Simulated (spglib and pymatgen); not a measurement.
# NaGdGeO4 in Pnma

```cif
data_Gd4Ge4Na4O16
_chemical_formula_sum 'Na4 Gd4 Ge4 O16'
_space_group_name_H-M_alt 'Pnma'
_space_group_IT_number 62
_space_group_name_Hall '-P 2ac 2n'
_cell_length_a 11.63852
_cell_length_b 6.60327
_cell_length_c 5.36062
_cell_angle_alpha 90.000
_cell_angle_beta 90.000
_cell_angle_gamma 90.000
loop_
_atom_site_label
_atom_site_type_symbol
_atom_site_symmetry_multiplicity
_atom_site_Wyckoff_symbol
_atom_site_fract_x
_atom_site_fract_y
_atom_site_fract_z
_atom_site_occupancy
Na1 Na 4 a 0.00000 0.00000 0.00000 1
Gd1 Gd 4 c 0.22174 0.75000 0.49788 1
Ge1 Ge 4 c 0.09643 0.25000 0.55673 1
O1 O 8 d 0.17222 0.04429 0.70802 1
O2 O 4 c 0.04462 0.75000 0.32218 1
O3 O 4 c 0.10935 0.25000 0.23163 1
```

Q: How many optical modes are there at Γ, of which symmetry, and which show in IR and Raman spectra?

A: Point group mmm, 28 atoms in the primitive cell, 84 modes. Γ = 11Ag + 7B1g + 11B2g + 7B3g + 10Au + 14B1u + 10B2u + 14B3u. Acoustic: B1u + B2u + B3u. IR active: 13B1u + 9B2u + 13B3u. Raman active: 11Ag + 7B1g + 11B2g + 7B3g. Silent: 10Au. (Labels as in phonopy's character tables, standard setting.)

The structure is the DFT-relaxed one (GGA, GGA+U or r2SCAN) of Materials Project entry mp-18547. Analysis: spglib and pymatgen, 0.01 Å.
